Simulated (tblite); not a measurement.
C3H7Se, doublet, at a GFN2-xTB geometry; GFN1-xTB with ALPB(water) (tblite 0.6.0).

Input for tblite:
```
$ tblite run mol.xyz --method gfn1 --charge 0 --spin 1 --alpb water --json tblite.json --no-restart

# file mol.xyz
11

C      1.46877991    -0.25432822     0.86543872
Se     0.41554163    -0.05376735    -0.61628463
C     -1.18084504     0.70970004     0.26603329
C     -1.83270670    -0.28399749     1.20658557
H      2.42848559    -0.71064755     0.70009780
H      1.39865856     0.49501331     1.63641543
H     -0.84408946     1.60160783     0.79823436
H     -1.85627806     1.00627080    -0.53722433
H     -1.11878517    -0.61767372     1.95705468
H     -2.67868228     0.18014769     1.71073362
H     -2.18909363    -1.15487441     0.66002031
```

Q: Write the output that tblite gives for this input, abridged.

A: 
```
xTB calculator
 | screened Coulomb repulsion
 | Coulomb electrostatics
 |  * isotropic Klopman-Ohno-Mataga-Nishimoto electrostatics
 |  * onsite third-order electrostatics
 | DFT-D3(BJ) dispersion correction
 | Interactions (3)
 | [1] alpb/gbsa reaction field model
 | [2] cds contribution to solvation
 | [3] empirical free energy shift and standard state/solvent correction

halogen bonding energy    0.0000000000000E+00 Eh
repulsion energy          1.4883068702498E-01 Eh
dispersion energy        -3.6549062454930E-03 Eh
interaction energy        7.7638310917850E-04 Eh
number of electrons       2.5000000000000E+01 e
integral cutoff           2.0076194534669E+01 bohr

------------------------------------------------------------
  cycle        total energy    energy error   density error
------------------------------------------------------------
      1     -13.34454926432  -1.3490501E+01   5.5339886E-01
      2     -13.36125839460  -1.6709130E-02   2.9869469E-01
      3     -13.32077927525   4.0479119E-02   2.2976802E-01
      4     -13.38471548465  -6.3936209E-02   5.0667445E-03
      5     -13.38472958332  -1.4098673E-05   2.9725664E-03
      6     -13.38473632679  -6.7434688E-06   6.6764369E-04
      7     -13.38473648688  -1.6009038E-07   1.5305071E-04
      8     -13.38473649915  -1.2273654E-08   4.2736762E-05
      9     -13.38473650019  -1.0363497E-09   2.9981830E-06
------------------------------------------------------------

electronic energy        -1.3530688664079E+01 Eh
total energy             -1.3384736500190E+01 Eh

Post processing:
 | Mayer-Wiberg bond orders

[Info] JSON dump of results written to 'tblite.json'
```
